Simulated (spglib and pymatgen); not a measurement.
Space group I4/mmm (No. 139); a = b = 4.166 Å, c = 21.884 Å, α = β = γ = 90.00°

| atom | site | symmetry | x | y | z |
|---|---|---|---|---|---|
| Ba | 2b | 4/mmm | 0.0000 | 0.0000 | 0.5000 |
| Ba | 4e | 4mm | 0.0000 | 0.0000 | 0.3141 |
| Hf | 4e | 4mm | 0.0000 | 0.0000 | 0.0964 |
| O | 2a | 4/mmm | 0.0000 | 0.0000 | 0.0000 |
| O | 8g | 2mm. | 0.0000 | 0.5000 | 0.0956 |
| O | 4e | 4mm | 0.0000 | 0.0000 | 0.1911 |

The cell is strained by +3 % along [110]; perpendicular directions and fractional coordinates are kept.

Task: What space group results, and how do the sites split?

Result: Orthorhombic, point group mmm (order 8, from 16), Pearson symbol oF48. (No energy is implied.) Sites in one of the equivalent settings:

Space group Fmmm (No. 69); a = 5.8916 Å, b = 6.0684 Å, c = 21.8838 Å, α = β = γ = 90.00°

```tsv
atom	site	symmetry	x	y	z
Ba	4b	mmm	0.5000	0.5000	0.5000
Ba	8i	mm2	0.0000	0.0000	0.3141
Hf	8i	mm2	0.0000	0.0000	0.0964
O	4a	mmm	0.0000	0.0000	0.0000
O	16j	..2	0.2500	0.2500	0.0956
O	8i	mm2	0.0000	0.0000	0.1911
```

The structure is the DFT-relaxed one (GGA, GGA+U or r2SCAN) of Materials Project entry mp-754128. Analysis: spglib and pymatgen, 0.01 Å.
